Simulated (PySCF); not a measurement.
Gas-phase reaction: 2 InH3 + InF3 → 3 InH + 3 HF. Level: ωB97X-V/def2-TZVP†; standard pressure 1 bar.

Method: PySCF energies plus ideal-gas RRHO corrections (1 bar). † marks an energy on the PBE0/def2-TZVP geometry and frequencies. All species are closed-shell singlets. In: scalar-relativistic def2 core potential, no spin-orbit coupling. InH3, InH: computed as isolated molecules; such fragments, hydroxides, amides, oligomers or adducts are transient or little studied in the gas. The harmonic model lacks anharmonicity and excited electronic states, which grow with temperature; levels with a mode under 35 cm⁻¹ are left out.

```tsv
T (K)	1000/T (1/K)	log10 K
500	2.0000	-3.09
600	1.6667	0.69
800	1.2500	5.38
1000	1.0000	8.12
1200	0.8333	?
1400	0.7143	11.14
```

Q: Fit log10 K = a + b·(1000/T) to the five rows, get the mean ΔH° and ΔS°, and predict log10 K at 1200 K.

A: Means: 1000/T = 1.3262, log10 K = 4.448. Sums of products about the means: Sxy = -11.72236, Sxx = 1.056581, so b = Sxy/Sxx = -11.09 and a = 4.448 − (-11.09)×1.3262 = 19.16.
ΔH° = −R ln 10 × 1000 K × b = −19.145 × (-11.09) = 212 kJ; ΔS° = R ln 10 × a = 367 J/K. The run's own values go from 218 kJ and 377 J/K at 500 K to 195 kJ and 352 J/K at 1400 K.
Prediction at 1200 K: 19.16 + (-11.09)×0.8333 = 9.92. The computed value is 9.91, 0.01 from the line.
For scale, ΔH°(298 K) is 218 kJ at this level, 180 kJ at ωB97M-V/def2-TZVP†, and runs from 90 to 218 kJ over the 18 levels computed.
